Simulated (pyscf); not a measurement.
Structures and frequencies: ωB97X-D3(BJ)/def2-SVP in PySCF.

Question: H₃Si–SiH(SiH₃)–Cl + Cl–GeH: [singlet] -> H₃Si–SiH₂–SiH₃ + Cl–Ge:–Cl [singlet]
Surface: singlet. Broken: Cl–Si, Ge–H. Formed: H–Si, Cl–Ge. Give ΔE‡ and ΔE from ωB97M-D3(BJ)/def2-TZVP, relative to the separated reactants.

Answer: ΔE‡ = 24.2 kJ/mol, ΔE = -51.9 kJ/mol. Zero-point energy shifts the barrier by +5.7 kJ/mol. It is a four-centre exchange, with an imaginary mode of 269i cm⁻¹. On the reactant side the descent ends in a bound adduct, 45.0 kJ/mol under the separated species and 50.5 kJ/mol under the saddle at ωB97X-D3(BJ)/def2-TZVP. On the product side the descent ends in a complex, 33.4 kJ/mol under the separated species and 93.1 kJ/mol under the saddle at ωB97X-D3(BJ)/def2-TZVP. At ωB97X-D3(BJ)/def2-TZVP the barrier from the zero used here is 5.5 kJ/mol. This is the saddle that the search found; another between the same sides may lie lower. Elements up to Kr have no core potential and no relativistic terms here.
